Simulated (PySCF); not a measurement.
Gas-phase reaction: InH + 2 CH4 → InH3 + 2 CH3

Energies from PySCF, thermal terms from the rigid-rotor harmonic-oscillator model, ideal gas at 1 bar. † marks an energy on the PBE0/def2-TZVP geometry and frequencies. MP2 freezes the core. Open shells (unrestricted): CH3 (multiplicity 2); the rest are closed-shell singlets. B3LYP is the form with VWN-RPA correlation. In: scalar-relativistic def2 core potential, no spin-orbit coupling. InH, InH3: computed as isolated molecules; such fragments, hydroxides, amides, oligomers or adducts are transient or little studied in the gas. MP2 isn't extrapolated to the basis-set limit.

B3LYP/def2-TZVP† gives ΔH°(298 K) = 436 kJ.

Question: What do PBE0/def2-QZVP†, r2SCAN/def2-TZVP†, MP2/def2-TZVPP† give?

Answer: PBE0/def2-QZVP†: 422 kJ; r2SCAN/def2-TZVP†: 394 kJ; MP2/def2-TZVPP†: 446 kJ. For scale, ΔH°(298 K) is 436 kJ at this level, 429 kJ at ωB97M-V/def2-TZVP†, and runs from 313 to 632 kJ over the 18 levels computed.
